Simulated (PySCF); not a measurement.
Gas-phase reaction: CH3SiH + 2 CH2 → CH3SiH2 + C2H3 (vinyl)

Method: PySCF energies (xtb for GFN2) plus ideal-gas RRHO corrections (1 bar). † marks an energy on the PBE0/def2-TZVP geometry and frequencies; other levels use their own. Open shells (unrestricted): CH2 (multiplicity 3), CH3SiH2 (multiplicity 2), C2H3 (vinyl) (multiplicity 2); the rest are closed-shell singlets. GFN2 has no spin-polarisation term. CH3SiH, CH3SiH2: computed as isolated molecules; such fragments, hydroxides, amides, oligomers or adducts are transient or little studied in the gas.

GFN2-xTB gives ΔH°(298 K) = -767 kJ.

Task: What do r2SCAN/def2-TZVP†, PBE0/def2-SVP†, PBE/def2-TZVP† give?

Result: r2SCAN/def2-TZVP†: -548 kJ; PBE0/def2-SVP†: -555 kJ; PBE/def2-TZVP†: -572 kJ. For scale, ΔH°(298 K) is -767 kJ at this level, -544 kJ at ωB97M-V/def2-TZVP†, and runs from -767 to -537 kJ over the 14 levels computed († marks an energy on the PBE0/def2-TZVP geometry).
